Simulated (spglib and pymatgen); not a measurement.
# Ta₂Mo₂O₁₁: one structure

```yaml
crystal:
  lattice:
    - [2.82425, 1.63058, 8.56627]
    - [-2.82425, 1.63058, 8.56627]
    - [0.00000, -3.26117, 8.56627]
  atoms:
    - { symbol: Ta, position: [0.62793, 0.62793, 0.62793] }
    - { symbol: Ta, position: [0.37207, 0.37207, 0.37207] }
    - { symbol: Mo, position: [0.88723, 0.88723, 0.88723] }
    - { symbol: Mo, position: [0.11277, 0.11277, 0.11277] }
    - { symbol: O, position: [0.74621, 0.26027, 0.26027] }
    - { symbol: O, position: [0.25379, 0.73973, 0.73973] }
    - { symbol: O, position: [0.26027, 0.74621, 0.26027] }
    - { symbol: O, position: [0.73973, 0.25379, 0.73973] }
    - { symbol: O, position: [0.26027, 0.26027, 0.74621] }
    - { symbol: O, position: [0.73973, 0.73973, 0.25379] }
    - { symbol: O, position: [0.82121, 0.82121, 0.82121] }
    - { symbol: O, position: [0.17879, 0.17879, 0.17879] }
    - { symbol: O, position: [0.50000, 0.50000, 0.00000] }
    - { symbol: O, position: [0.00000, 0.50000, 0.50000] }
    - { symbol: O, position: [0.50000, 0.00000, 0.50000] }
```

**Question.** Write the same structure as an XYZ file.

**Answer.** 
```xyz
15
Lattice="2.8243 1.6306 8.5663 -2.8243 1.6306 8.5663 0.0000 -3.2612 8.5663" Properties=species:S:1:pos:R:3 pbc="T T T"
Ta     0.0000     0.0000    16.1371
Ta     0.0000     0.0000     9.5618
Mo     0.0000     0.0000    22.8008
Mo     0.0000     0.0000     2.8980
O      1.3724     0.7924    10.8513
O     -1.3724    -0.7924    14.8475
O     -1.3724     0.7924    10.8513
O      1.3724    -0.7924    14.8475
O      0.0000    -1.5847    10.8513
O      0.0000     1.5847    14.8475
O      0.0000     0.0000    21.1042
O      0.0000     0.0000     4.5946
O      0.0000     1.6306     8.5663
O      1.4121     0.8153    17.1325
O     -1.4121     0.8153    17.1325
```

Structure: Materials Project mp-1186878, relaxed with DFT. By spglib and pymatgen, symprec 0.01 Å.
